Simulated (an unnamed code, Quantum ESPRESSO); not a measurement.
# 1T-PbS2, 1 layer: biaxial strain by an ASE script, part 2 of 2

Wanted: deformation of the bands of 1T-PbS2, 1 layer, driven from Python.

Quantum ESPRESSO 7.5; plane-wave DFT, PBE, GBRV ultrasoft pseudopotentials; geometry by the unnamed code with PAW datasets.

So far: Starting point; Geometry from the unnamed code.

**3. The script**

Under ESM bc1 levels count from the vacuum, or from the mean of the two vacuum levels where the sheet has a dipole, so band edges at unlike strains can be compared.

Level of this step: plane-wave DFT, PBE, GBRV ultrasoft pseudopotentials (Quantum ESPRESSO 7.5).

run.py reads:

```python
import json
import numpy as np
from ase import Atoms
from ase.calculators.espresso import Espresso, EspressoProfile

profile = EspressoProfile(command='mpirun -n 2 pw.x -nk 2', pseudo_dir='../pseudo')
pseudopotentials = {'Pb': 'pb_pbe_v1.uspp.F.UPF', 'S': 's_pbe_v1.4.uspp.F.UPF'}
system = {'ecutwfc': 40, 'ecutrho': 200, 'occupations': 'smearing', 'smearing': 'fd', 'degauss': 0.002}


def calculator(name, kpts, **extra):
    data = dict(control=dict(tprnfor=True, verbosity='high', disk_io='none'),
                system=system | extra,
                electrons=dict(conv_thr=1e-09, mixing_beta=0.4, mixing_mode='plain',
                               electron_maxstep=100))
    return Espresso(profile=profile, directory=name, pseudopotentials=pseudopotentials, kpts=kpts, input_data=data)


def centre(atoms):
    z = atoms.positions[:, 2]
    atoms.positions[:, 2] -= (z.max() + z.min()) / 2  # ESM wants the slab about z = 0
    return atoms

sheet = Atoms(
    ['S', 'Pb', 'S'],
    scaled_positions=[
        [0.6666666667, 0.3333333333, 0.4125935543],
        [0.0000000000, 0.0000000000, 0.5000000583],
        [0.3333333333, 0.6666666667, 0.5874063874]],
    cell=[
        [3.855492144965, 0.000000000000, 0.000000000000],
        [-1.927746072482, 3.338954141631, 0.000000000000],
        [0.000000000000, 0.000000000000, 17.678052859600]],
    pbc=True)

rows = []
for strain in [-0.03, -0.015, 0.0, 0.015, 0.03]:
    atoms = sheet.copy()
    atoms.set_cell(sheet.cell.array * [[1 + strain], [1 + strain], [1]], scale_atoms=True)
    atoms = centre(atoms)
    atoms.calc = calculator(f's{strain:+.3f}', (12, 12, 1), assume_isolated='esm', esm_bc='bc1', nbnd=17)
    energy = atoms.get_potential_energy()
    levels = np.array([atoms.calc.get_eigenvalues(kpt=i) for i in range(len(atoms.calc.get_ibz_k_points()))])
    top, bottom = levels[:, 12].max(), levels[:, 13].min()
    direct = (levels[:, 13] - levels[:, 12]).min()
    rows.append([strain, energy, top, bottom, direct])
    print(f'strain {strain:+.3f}: E = {energy:.5f} eV, valence top {top:.3f}, conduction bottom {bottom:.3f}, '
          f'gap {bottom - top:.3f}, least direct gap {direct:.3f} eV')

x, energy, top, bottom, direct = np.array(rows).T
area = np.linalg.norm(np.cross(*sheet.cell[:2]))
stiffness = np.polyfit(x, energy, 2)[0] / area * 16.0218  # C11 + C12, heights clamped
print(f'valence and conduction edges move by {np.polyfit(x, top, 1)[0]:.2f} and {np.polyfit(x, bottom, 1)[0]:.2f} eV per unit biaxial strain')
print(f'C11 + C12 with clamped heights: {stiffness:.1f} N/m')
json.dump(dict(rows=rows, stiffness=stiffness), open('result.json', 'w'))
```

On the command line:

```bash
OMP_NUM_THREADS=1 python run.py
```

What it wrote:

```text
strain -0.030: E = -2889.02408 eV, valence top -6.615, conduction bottom -5.892, gap 0.723, least direct gap 0.948 eV
strain -0.015: E = -2889.07217 eV, valence top -6.703, conduction bottom -5.981, gap 0.722, least direct gap 0.912 eV
strain +0.000: E = -2889.08616 eV, valence top -6.781, conduction bottom -6.064, gap 0.717, least direct gap 0.874 eV
strain +0.015: E = -2889.07029 eV, valence top -6.843, conduction bottom -6.142, gap 0.701, least direct gap 0.835 eV
strain +0.030: E = -2889.02839 eV, valence top -6.895, conduction bottom -6.215, gap 0.680, least direct gap 0.795 eV
valence and conduction edges move by -4.66 and -5.37 eV per unit biaxial strain
C11 + C12 with clamped heights: 82.9 N/m
```

The input that ASE wrote for the first run, and its log:

```
&CONTROL
   verbosity        = 'high'
   tprnfor          = .true.
   disk_io          = 'none'
   pseudo_dir       = '../pseudo'
/
&SYSTEM
   nbnd             = 17
   ecutwfc          = 40
   ecutrho          = 200
   occupations      = 'smearing'
   degauss          = 0.002
   smearing         = 'fd'
   assume_isolated  = 'esm'
   esm_bc           = 'bc1'
   ntyp             = 2
   nat              = 3
   ibrav            = 0
/
&ELECTRONS
   electron_maxstep = 100
   conv_thr         = 1e-09
   mixing_mode      = 'plain'
   mixing_beta      = 0.4
/
&IONS
/
&CELL
/
&FCP
/
&RISM
/
ATOMIC_SPECIES
S 32.06 s_pbe_v1.4.uspp.F.UPF
Pb 207.2 pb_pbe_v1.uspp.F.UPF

K_POINTS automatic
12 12 1  0 0 0

CELL_PARAMETERS angstrom
3.73982738061605 0.00000000000000 0.00000000000000
-1.86991369030754 3.23878551738207 0.00000000000000
0.00000000000000 0.00000000000000 17.67805285960000

ATOMIC_POSITIONS angstrom
S 1.8699136905 1.0795951724 -1.5451752520  
Pb 0.0000000000 0.0000000000 0.0000015459  
S -0.0000000002 2.1591903450 1.5451752520
```

```text
Program PWSCF v.7.5 starts
[citation notice left out]

     Parallel version (MPI & OpenMP), running on       2 processor cores
     Number of MPI processes:                 2
     Threads/MPI process:                     1

     MPI processes distributed on     1 nodes
[... 1 line left out ...]

Warning: card &CELL ignored
Warning: card &FCP ignored
Warning: card &RISM ignored

     Current dimensions of program PWSCF are:
     Max number of different atomic species (ntypx) = 10
     Max number of k-points (npk) =  40000
     Max angular momentum in pseudopotentials (lmaxx) =  4
     Message from routine setup:
     using ibrav=0 with symmetry is DISCOURAGED, use correct ibrav instead

     K-points division:     npool     =       2
     Subspace diagonalization in iterative solution of the eigenvalue problem:
     a serial algorithm will be used

     G-vector sticks info
     --------------------
     sticks:   dense  smooth     PW     G-vecs:    dense   smooth      PW
     Sum         685     559    163                68935    49389    8071

     Using Slab Decomposition

     bravais-lattice index     =            0
     lattice parameter (alat)  =       7.0672  a.u.
     unit-cell volume          =    1444.9898 (a.u.)^3
     number of atoms/cell      =            3
     number of atomic types    =            2
     number of electrons       =        26.00
     number of Kohn-Sham states=           17
     kinetic-energy cutoff     =      40.0000  Ry
     charge density cutoff     =     200.0000  Ry
     scf convergence threshold =      1.0E-09
     mixing beta               =       0.4000
     number of iterations used =            8  plain     mixing
     Exchange-correlation= SLA  PW   PBE  PBE
                           (   1   4   3   4   0   0   0)

     Effective Screening Medium Method
     =================================
     Boundary Conditions: Vacuum-Slab-Vacuum
     total charge in unit cell        =   0.0000
     grid points for fit at edges     =        4

[... 10 lines left out ...]
     PseudoPot. # 1 for S  read from file:
     ../pseudo/s_pbe_v1.4.uspp.F.UPF
     Pseudo is Ultrasoft + core correction, Zval =  6.0
     Generated by new atomic code, or converted to UPF format
     Using radial grid of  907 points,  6 beta functions with:
                l(1) =   0
                l(2) =   0
                l(3) =   1
                l(4) =   1
                l(5) =   2
                l(6) =   2
     Q(r) pseudized with  8 coefficients,  rinner =    1.300   1.300   1.300
                                                       1.300   1.300

     PseudoPot. # 2 for Pb read from file:
     ../pseudo/pb_pbe_v1.uspp.F.UPF
     Pseudo is Ultrasoft + core correction, Zval = 14.0
     Generated by new atomic code, or converted to UPF format
     Using radial grid of  899 points,  6 beta functions with:
                l(1) =   0
                l(2) =   0
[... 782 lines left out ...]

          k = 0.0000 0.0000 0.0000 (  6169 PWs)   bands (ev):

   -22.8624 -22.8624 -22.7947 -22.7209 -22.7209 -20.1334 -18.3244 -12.4311
    -7.6937  -7.2026  -7.2026  -6.6190  -6.6190  -5.2379  -2.8609  -1.0715
    -1.0715

     occupation numbers
     1.0000   1.0000   1.0000   1.0000   1.0000   1.0000   1.0000   1.0000
     1.0000   1.0000   1.0000   1.0000   1.0000   0.0000   0.0000   0.0000
     0.0000

[... 144 lines left out ...]

     the Fermi energy is    -6.2369 ev

!    total energy              =    -212.33937165 Ry
     estimated scf accuracy    <          2.2E-10 Ry
     smearing contrib. (-TS)   =      -0.00000001 Ry
     internal energy E=F+TS    =    -212.33937164 Ry

     The total energy is F=E-TS. E is the sum of the following terms:
     one-electron contribution =     469.60429135 Ry
     hartree contribution      =    -231.78327148 Ry
     xc contribution           =     -80.30567809 Ry
     ewald contribution        =    -369.85471342 Ry

     convergence has been achieved in  40 iterations

     negative rho (up, down):  1.802E-02 0.000E+00

     Forces acting on atoms (cartesian axes, Ry/au):

     atom    1 type  1   force =    -0.00000000   -0.00000000   -0.01358231
     atom    2 type  2   force =     0.00000000   -0.00000000    0.00000000
     atom    3 type  1   force =     0.00000000    0.00000000    0.01358231
     The non-local contrib.  to forces
     atom    1 type  1   force =     0.00000000   -0.00000000    0.19130362
     atom    2 type  2   force =     0.00000000    0.00000000    0.00000000
     atom    3 type  1   force =     0.00000000   -0.00000000   -0.19130362
     The ionic contribution  to forces
     atom    1 type  1   force =    -0.00000000    0.00000000  -31.73103909
     atom    2 type  2   force =    -0.00000000    0.00000000    0.00001613
     atom    3 type  1   force =     0.00000000   -0.00000000   31.73102295
     The local contribution  to forces
     atom    1 type  1   force =    -0.00000000    0.00000000   31.53629857
     atom    2 type  2   force =    -0.00000000    0.00000000   -0.00022163
     atom    3 type  1   force =     0.00000000   -0.00000000  -31.53628378
     The core correction contribution to forces
     atom    1 type  1   force =     0.00000000   -0.00000000   -0.01011862
     atom    2 type  2   force =     0.00000000   -0.00000000   -0.00000643
     atom    3 type  1   force =    -0.00000000    0.00000000    0.01011862
     The Hubbard contrib.    to forces
     atom    1 type  1   force =     0.00000000    0.00000000    0.00000000
     atom    2 type  2   force =     0.00000000    0.00000000    0.00000000
     atom    3 type  1   force =     0.00000000    0.00000000    0.00000000
     The SCF correction term to forces
     atom    1 type  1   force =    -0.00000000   -0.00000000   -0.00002746
     atom    2 type  2   force =     0.00000000    0.00000000   -0.00000000
     atom    3 type  1   force =     0.00000000    0.00000000    0.00002746

     Total force =     0.019208     Total SCF correction =     0.000039
     Message from routine punch:
     Nothing written, as per user request (disk_io='none')

[... 1 line left out ...]

[... 1 line left out ...]

[... 1 line left out ...]

[... 3 lines left out ...]

[... 1 line left out ...]

[... 2 lines left out ...]

[... 1 line left out ...]

[... 1 line left out ...]

=------------------------------------------------------------------------------=
   JOB DONE.
=------------------------------------------------------------------------------=
```

Numbers from this step:

```
biaxial stiffness : 82.91 N/m
```

Table of band edge from the vacuum level by biaxial strain:

```csv
biaxial strain (%),valence top (eV),conduction bottom (eV)
-3.00,-6.62,-5.89
-1.50,-6.70,-5.98
0.00,-6.78,-6.06
1.50,-6.84,-6.14
3.00,-6.89,-6.21
```

The gap by biaxial strain:

```csv
biaxial strain (%),on the mesh (eV),least direct (eV)
-3.00,0.723,0.948
-1.50,0.722,0.912
0.00,0.717,0.874
1.50,0.701,0.835
3.00,0.680,0.795
```

Table of energy over the lowest by biaxial strain:

```csv
biaxial strain (%),energy over the lowest (meV)
-3.00,62.1
-1.50,14.0
0.00,0
1.50,15.9
3.00,57.8
```

**4. The script: PBE, SG15 norm-conserving**

Level of this step: plane-wave DFT, PBE, SG15 norm-conserving pseudopotentials (Quantum ESPRESSO 7.5).

run.py is the input of step 3 with these lines changed:

```diff
@@ -6,4 +6,4 @@
 profile = EspressoProfile(command='mpirun -n 2 pw.x -nk 2', pseudo_dir='../pseudo')
-pseudopotentials = {'Pb': 'pb_pbe_v1.uspp.F.UPF', 'S': 's_pbe_v1.4.uspp.F.UPF'}
-system = {'ecutwfc': 40, 'ecutrho': 200, 'occupations': 'smearing', 'smearing': 'fd', 'degauss': 0.002}
+pseudopotentials = {'Pb': 'Pb_ONCV_PBE-1.2.upf', 'S': 'S_ONCV_PBE-1.2.upf'}
+system = {'ecutwfc': 60, 'ecutrho': 240, 'occupations': 'smearing', 'smearing': 'fd', 'degauss': 0.002}
```

On the command line:

```bash
OMP_NUM_THREADS=1 python run.py
```

What it wrote:

```text
strain -0.030: E = -2092.29982 eV, valence top -6.619, conduction bottom -5.897, gap 0.722, least direct gap 0.947 eV
strain -0.015: E = -2092.35147 eV, valence top -6.707, conduction bottom -5.986, gap 0.721, least direct gap 0.910 eV
strain +0.000: E = -2092.36879 eV, valence top -6.784, conduction bottom -6.069, gap 0.715, least direct gap 0.872 eV
strain +0.015: E = -2092.35606 eV, valence top -6.846, conduction bottom -6.147, gap 0.698, least direct gap 0.832 eV
strain +0.030: E = -2092.31705 eV, valence top -6.897, conduction bottom -6.221, gap 0.677, least direct gap 0.792 eV
valence and conduction edges move by -4.64 and -5.40 eV per unit biaxial strain
C11 + C12 with clamped heights: 83.5 N/m
```

This step gave:

| Property | Result |
| --- | --- |
| biaxial stiffness | 83.51 N/m |

The band edge from the vacuum level by biaxial strain:

```csv
biaxial strain (%),valence top (eV),conduction bottom (eV)
-3.00,-6.62,-5.90
-1.50,-6.71,-5.99
0.00,-6.78,-6.07
1.50,-6.85,-6.15
3.00,-6.90,-6.22
```

Table of gap by biaxial strain:

```csv
biaxial strain (%),on the mesh (eV),least direct (eV)
-3.00,0.722,0.947
-1.50,0.721,0.910
0.00,0.715,0.872
1.50,0.698,0.832
3.00,0.677,0.792
```

The energy over the lowest by biaxial strain:

```csv
biaxial strain (%),energy over the lowest (meV)
-3.00,69.0
-1.50,17.3
0.00,0
1.50,12.7
3.00,51.7
```

**5. Worked from the printed numbers**

Under equal strain ε in the plane, E = A (C11 + C12) ε². From the points at ±1.5 %: d²E/dε² = (13.98 + 15.87 − 2 × 0.00) meV / 0.015² = 133 eV, and 133/(2 × 12.873 Å²) × 16.02 = 83 N/m.

**6. Results**

```json
{
 "C11 + C12, heights clamped, PBE, GBRV ultrasoft": "83 N/m",
 "gap on the mesh at zero strain, PBE, GBRV ultrasoft": "0.72 eV",
 "valence top below the vacuum at zero strain, PBE, GBRV ultrasoft": "6.78 eV",
 "shift of the valence top per unit biaxial strain, PBE, GBRV ultrasoft": "-4.7 eV",
 "shift of the conduction bottom per unit biaxial strain, PBE, GBRV ultrasoft": "-5.4 eV",
 "C11 + C12, heights clamped, PBE, SG15 norm-conserving": "84 N/m",
 "gap on the mesh at zero strain, PBE, SG15 norm-conserving": "0.71 eV",
 "valence top below the vacuum at zero strain, PBE, SG15 norm-conserving": "6.78 eV",
 "shift of the valence top per unit biaxial strain, PBE, SG15 norm-conserving": "-4.6 eV",
 "shift of the conduction bottom per unit biaxial strain, PBE, SG15 norm-conserving": "-5.4 eV"
}
```

What this shows: The sheet's biaxial stiffness comes to 83 N/m and its gap at zero strain to 0.72 eV (PBE, GBRV ultrasoft). From −3 % to +3 % the gap on the mesh goes from 0.72 to 0.68 eV; it is indirect at every strain. Heights are clamped under strain, which makes a sheet with several atomic planes too stiff. Semilocal gaps are too small. Spin-orbit coupling is left out; depending on the atoms that carry the levels of interest, it can split and shift them by tenths of an eV to an eV or more.

[Logs are printed without paths, hosts, clocks, repeated set-up lines and the standing remarks that a program may print on its own settings, such as how far it seeks lower states.]

[Hosts, paths, dates, database ids (printed as entryN), source tags and the programs' standing remarks are cut or masked in the printed files.]

[Maps of the electrostatic potential energy from the unnamed code leave out the sawtooth potential of an applied field or a dipole correction, so their vacuum need not be flat; planar profiles and work functions include it.]
